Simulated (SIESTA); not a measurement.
Input and output of a self-consistent single point for KCl (I4mm, 2 atoms in the cell) (SIESTA).

Method: SIESTA with GGA PBE, numerical atomic orbitals DZP, PseudoDojo PBE standard norm-conserving potentials (rewritten from UPF to PSML).

The change in words: lattice scaled by 0.98; kgrid.MonkhorstPack: 7 7 7 → 14 14 14. Reference geometry:
```yaml
crystal:
  lattice:
    - [0.00000, 3.13557, 3.13557]
    - [3.13557, 0.00000, 3.13557]
    - [3.13557, 3.13557, 0.00000]
  atoms:
    - { symbol: K, position: [0.00797, 0.00797, 0.99203] }
    - { symbol: Cl, position: [0.50000, 0.50000, 0.50000] }
```

Reference input (self-consistent single point, DFT, GGA PBE, numerical atomic orbitals DZP, PseudoDojo PBE standard norm-conserving potentials (rewritten from UPF to PSML)): XC.functional = GGA; XC.authors = PBE; potentials = PseudoDojo PBE standard; PAO.BasisSize = DZP; PAO.EnergyShift = 0.005 Ry; MeshCutoff = 350 Ry; kgrid.MonkhorstPack = 7 7 7; OccupationFunction = FD; ElectronicTemperature = 0.02 eV; MaxSCFIterations = 150; SCF.Mixer.Method = Broyden; SCF.Mixer.Weight = 0.2. This run's input differs from it in these lines:

```diff
@@ -10,7 +10,7 @@
 %endblock ChemicalSpeciesLabel
-LatticeConstant              4.434359 Ang
+LatticeConstant              4.345672 Ang
 %block LatticeVectors
-     0.000000000    0.707106709    0.707106709
-     0.707106709    0.000000000    0.707106709
-     0.707106709    0.707106709    0.000000000
+     0.000000000    0.707106749    0.707106749
+     0.707106749    0.000000000    0.707106749
+     0.707106749    0.707106749    0.000000000
 %endblock LatticeVectors
@@ -18,4 +18,4 @@
 %block AtomicCoordinatesAndAtomicSpecies
-    -0.000000000   -0.000000000    0.049999719  1
-     3.135565000    3.135565000    3.135565000  2
+     0.000000000    0.000000000    0.048999730  1
+     3.072854000    3.072854000    3.072854000  2
 %endblock AtomicCoordinatesAndAtomicSpecies
@@ -28,5 +28,5 @@
 %block kgrid.MonkhorstPack
-    7   0   0  0.0
-    0   7   0  0.0
-    0   0   7  0.0
+   14   0   0  0.0
+    0  14   0  0.0
+    0   0  14  0.0
 %endblock kgrid.MonkhorstPack
```

Output (repeated stretches shortened):

```
        iscf     Eharris(eV)        E_KS(eV)     FreeEng(eV)     dDmax    Ef(eV) dHmax(eV)
   scf:    1    -1266.889987    -1266.994839    -1266.994839  0.641765 -5.613259  2.509525
   scf:    2    -1267.253615    -1267.132137    -1267.132137  0.071887 -6.006625  1.507708
   scf:    3    -1267.258298    -1267.216062    -1267.216062  0.117032 -3.509734  0.268304
   scf:    4    -1267.219260    -1267.217842    -1267.217842  0.022008 -3.654497  0.079090
   scf:    5    -1267.218109    -1267.217991    -1267.217991  0.009990 -3.723398  0.019049
   scf:    6    -1267.218020    -1267.218005    -1267.218005  0.002890 -3.715197  0.010251
   scf:    7    -1267.218016    -1267.218011    -1267.218011  0.002476 -3.706334  0.001626
   scf:    8    -1267.218011    -1267.218011    -1267.218011  0.000387 -3.704975  0.000095
   scf:    9    -1267.218011    -1267.218011    -1267.218011  0.000021 -3.704903  0.000034
SCF Convergence by DM+H criterion
max |DM_out - DM_in|         :     0.0000206104
max |H_out - H_in|      (eV) :     0.0000338760
SCF cycle converged after 9 iterations

Using DM_out to compute the final energy and forces

siesta: E_KS(eV) =            -1267.2180

siesta: E_KS - E_eggbox =     -1267.2180

siesta: Atomic forces (eV/Ang):
     1    0.000001    0.000001   -0.117635
     2   -0.000001   -0.000001    0.117655
   Tot   -0.000000   -0.000000    0.000020
   Max    0.117655
   Res    0.067922    sqrt( Sum f_i^2 / 3N )
   Max    0.117655    constrained

Stress tensor Voigt[x,y,z,yz,xz,xy] (kbar):      -33.30      -33.30      -34.40       -0.01       -0.01       -0.01
(Free)E + p*V (eV/cell)    -1265.9987
Target enthalpy (eV/cell)    -1267.2180

siesta: Program's energy decomposition (eV):
siesta: FreeEng =     -1267.218011

   [... lines left out ...]
siesta:    -0.020782   -0.000008   -0.000008
siesta:    -0.000008   -0.020782   -0.000008
siesta:    -0.000008   -0.000008   -0.021471

siesta: Cell volume =         58.030428 Ang**3

siesta: Pressure (static):
siesta:                Solid            Molecule  Units
siesta:           0.00022885          0.00020659  Ry/Bohr**3
siesta:           0.02101167          0.01896828  eV/Ang**3
siesta:          33.66440390         30.39053846  kBar
```

The run converged in 9 iterations. Against the reference run the free energy goes up by 28.7 meV/atom, the pressure goes from 1.81 to 3.37 GPa, the largest force goes from 0.094 to 0.118 eV/Å and the gap on the mesh goes from 5.144 to 5.379 eV.

The starting cell has typed, rounded lattice constants, without a prior relaxation at this level. Its lattice was rescaled by up to half a per cent. One atom was moved a little off its site on purpose. For this run, on top of that: lattice scaled by 0.98. Values carry the incompleteness of an atom-centred basis. The basis of the alkali or alkaline-earth atoms may lack their empty d shell, which can raise the gap. With a pressure of about 3 GPa the cell is away from its equilibrium volume at this level.
